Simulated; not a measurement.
Consider interstitial F in diamond, charge state -1. Level of theory: PBE, PAW (plane waves to 420 eV).

Settings of the input:

Input for a build of the program from before 0.2:
```yaml
basis:
  ecutwfc: 420
  ecutrho_ratio: 4
  xc_grid: 2
kpoints:
  mp_grid: { grid: [2, 2, 2], shift: [0.5, 0.5, 0.5] }
hamiltonian:
  xc: pbe
  dispersion: none
  pseudopotentials: { kind: paw }
total_charge: -1
scf:
  occupations: { method: fermi_dirac, width: 0.01 }
  n_bands: 146
  lower_state_search: "off"
neb:
  images: 5
  f_tol: 0.05
  max_iterations: 50
  parallel_images: "off"
```

End of the output, shortened:

```
SCF 241 converged in 5 iterations: F = -16826.269582 eV  dr2 = 5.00e-8
SCF 242 converged in 5 iterations: F = -16828.061250 eV  dr2 = 1.36e-8
NEB iter  48: max|band force component| = 7.245e-2 eV/Å  barrier→ = 2.1499 eV  barrier← = 2.1499 eV  CI = image 4  Δτ_max = 0.0099 Å  (26 SCF iters)
SCF 243 converged in 6 iterations: F = -16827.927734 eV  dr2 = 1.95e-8
SCF 244 converged in 6 iterations: F = -16826.572168 eV  dr2 = 2.29e-8
SCF 245 converged in 5 iterations: F = -16826.632909 eV  dr2 = 3.93e-8
SCF 246 converged in 5 iterations: F = -16826.269745 eV  dr2 = 5.03e-8
SCF 247 converged in 4 iterations: F = -16828.062344 eV  dr2 = 4.79e-8
NEB iter  49: max|band force component| = 6.388e-2 eV/Å  barrier→ = 2.1498 eV  barrier← = 2.1498 eV  CI = image 4  Δτ_max = 0.0994 Å  (26 SCF iters)
SCF 248 converged in 8 iterations: F = -16827.772092 eV  dr2 = 2.19e-8
SCF 249 converged in 6 iterations: F = -16826.556775 eV  dr2 = 1.12e-8
SCF 250 converged in 5 iterations: F = -16826.635441 eV  dr2 = 3.23e-8
SCF 251 converged in 5 iterations: F = -16826.269886 eV  dr2 = 5.35e-8
SCF 252 converged in 5 iterations: F = -16828.064543 eV  dr2 = 2.83e-8
NEB iter  50: max|band force component| = 1.233e0 eV/Å  barrier→ = 2.1496 eV  barrier← = 2.1496 eV  CI = image 4  Δτ_max = 0.0435 Å  (29 SCF iters)
Free energy (F): -16828.064543 eV
Harris-Foulkes:  -16828.064543 eV  (|F-HF|=7.75e-10)
Internal energy: -16828.064543 eV  (E = F + TS)
E sigma→0 (E₀):  -16828.064543 eV
Fermi energy:    17.604586 eV
  max |Σ_I F_I| component: 1.48e-4 eV/Å
  band table: 146 bands, the self-consistency loop's own, not solved further and not probed for missing levels
```

Q: The run ended here. Did the program accept it as a result?

A: No. It said: NEB band did not converge after 50 iterations: max|band force component| = 1.23e0 eV/Å (threshold 5.0e-2); raise `neb.max_iterations` in a new run, which can start from the last band evaluated (`neb.initial_path`, with `crystal.atoms` and `neb.final_atoms` set to its first and last images), add images, or start from endpoints closer to local minima.
